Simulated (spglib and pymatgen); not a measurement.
Cu in P6₃/mmc

Space group P6₃/mmc (No. 194); a = 2.531 Å, b = 2.531 Å, c = 8.262 Å, α = 90.00°, β = 90.00°, γ = 120.00°

```
atom  site  symmetry       x       y       z
----  ----  --------  ------  ------  ------
Cu      2a      -3m.  0.0000  0.0000  0.0000
Cu      2c      -6m2  0.3333  0.6667  0.2500
```

In a 2×2×2 supercell of the conventional cell, repeated periodically, the Cu atom at (0.0000, 0.0000, 0.0000) of the first cell is removed; no atom relaxes.

Problem. What space group results, and how do the sites split?

Solution. Trigonal, point group -3m (order 12, from 24), Pearson symbol hP31. Geometry alone; nothing is said of energy. Sites in one of the equivalent settings:

Space group P-3m1 (No. 164); a = 5.062 Å, b = 5.062 Å, c = 16.524 Å, α = 90.00°, β = 90.00°, γ = 120.00°

| atom | site | symmetry | x | y | z |
|---|---|---|---|---|---|
| Cu | 1b | -3m. | 0.0000 | 0.0000 | 0.5000 |
| Cu | 3e | .2/m. | 0.0000 | 0.5000 | 0.0000 |
| Cu | 3f | .2/m. | 0.5000 | 0.5000 | 0.5000 |
| Cu | 2c | 3m. | 0.0000 | 0.0000 | 0.2500 |
| Cu | 6i | .m. | 0.5000 | 0.5000 | 0.2500 |
| Cu | 6i | .m. | 0.1667 | 0.3333 | 0.1250 |
| Cu | 6i | .m. | 0.3333 | 0.1667 | 0.3750 |
| Cu | 2d | 3m. | 0.6667 | 0.3333 | 0.1250 |
| Cu | 2d | 3m. | 0.3333 | 0.6667 | 0.3750 |

Structure: Materials Project mp-989695, relaxed with DFT. By spglib and pymatgen, symprec 0.01 Å.
